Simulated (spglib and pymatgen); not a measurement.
# Nb4CrSi3: one structure

This cell was written in a non-standard basis with a shifted origin.

```cif
data_Cr2Nb8Si6
_chemical_formula_sum 'Cr2 Nb8 Si6'
_space_group_name_H-M_alt 'P 1'
_space_group_IT_number 1
_cell_length_a 7.45540
_cell_length_b 4.95006
_cell_length_c 11.10936
_cell_angle_alpha 63.540
_cell_angle_beta 138.164
_cell_angle_gamma 109.389
loop_
_space_group_symop_operation_xyz
  'x, y, z'
loop_
_atom_site_label
_atom_site_type_symbol
_atom_site_fract_x
_atom_site_fract_y
_atom_site_fract_z
_atom_site_occupancy
Cr1 Cr 0.75292 0.40364 0.54414 1
Cr2 Cr 0.75292 0.90364 0.54414 1
Nb1 Nb 0.31158 0.73417 0.74294 1
Nb2 Nb 0.19426 0.23417 0.18428 1
Nb3 Nb 0.59186 0.37431 0.74294 1
Nb4 Nb 0.91398 0.87431 0.90400 1
Nb5 Nb 0.91398 0.93297 0.34534 1
Nb6 Nb 0.31158 0.07311 0.90400 1
Nb7 Nb 0.59186 0.43297 0.18428 1
Nb8 Nb 0.19426 0.57311 0.34534 1
Si1 Si 0.44500 0.80760 0.23622 1
Si2 Si 0.75292 0.90364 0.04414 1
Si3 Si 0.06084 0.49968 0.85206 1
Si4 Si 0.06084 0.30760 0.54414 1
Si5 Si 0.75292 0.40364 0.04414 1
Si6 Si 0.44500 0.99968 0.54414 1
```

Reduce this cell to its standard setting and name the space group.

Tetragonal, point group 4/mmm, Pearson symbol tI32; the primitive cell holds 16 atoms. Sites, in one of the equivalent choices of origin:

Space group I4/mcm (No. 140); a = 9.9456 Å, b = 9.9456 Å, c = 4.9501 Å, α = 90.00°, β = 90.00°, γ = 90.00°

| atom | site | symmetry | x | y | z |
|---|---|---|---|---|---|
| Nb | 16k | m.. | 0.0805 | 0.2207 | 0.0000 |
| Cr | 4b | -42m | 0.0000 | 0.5000 | 0.2500 |
| Si | 8h | m.2m | 0.3460 | 0.1540 | 0.0000 |
| Si | 4a | 422 | 0.0000 | 0.0000 | 0.2500 |

Structure: Materials Project mp-1189988, relaxed with DFT. (spglib and pymatgen; tolerance 0.01 Å.)
